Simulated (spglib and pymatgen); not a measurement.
## Ce(SiRh)2: a form to analyse

Given:

```cif
data_CeRh2Si2
_chemical_formula_sum 'Ce1 Si2 Rh2'
_space_group_name_H-M_alt 'P 1'
_space_group_IT_number 1
_cell_length_a 5.81488
_cell_length_b 5.81488
_cell_length_c 5.81488
_cell_angle_alpha 138.733
_cell_angle_beta 138.733
_cell_angle_gamma 59.782
loop_
_space_group_symop_operation_xyz
  'x, y, z'
loop_
_atom_site_label
_atom_site_type_symbol
_atom_site_fract_x
_atom_site_fract_y
_atom_site_fract_z
_atom_site_occupancy
Ce1 Ce 0.00000 0.00000 0.00000 1
Si1 Si 0.62438 0.62438 0.00000 1
Si2 Si 0.37562 0.37562 0.00000 1
Rh1 Rh 0.75000 0.25000 0.50000 1
Rh2 Rh 0.25000 0.75000 0.50000 1
```

Question: Reduce this cell to its standard setting and name the space group.

Answer: Tetragonal, point group 4/mmm, Pearson symbol tI10; the primitive cell holds 5 atoms. Sites, in one of the equivalent choices of origin:

Space group I4/mmm (No. 139); a = b = 4.098 Å, c = 10.083 Å, α = β = γ = 90.00°

```
atom  site  symmetry       x       y       z
----  ----  --------  ------  ------  ------
Ce      2a     4/mmm  0.0000  0.0000  0.0000
Si      4e       4mm  0.0000  0.0000  0.3756
Rh      4d      -4m2  0.0000  0.5000  0.2500
```

Coordinates from mp-4090 of the Materials Project (computed, not measured). (spglib and pymatgen; tolerance 0.01 Å.)
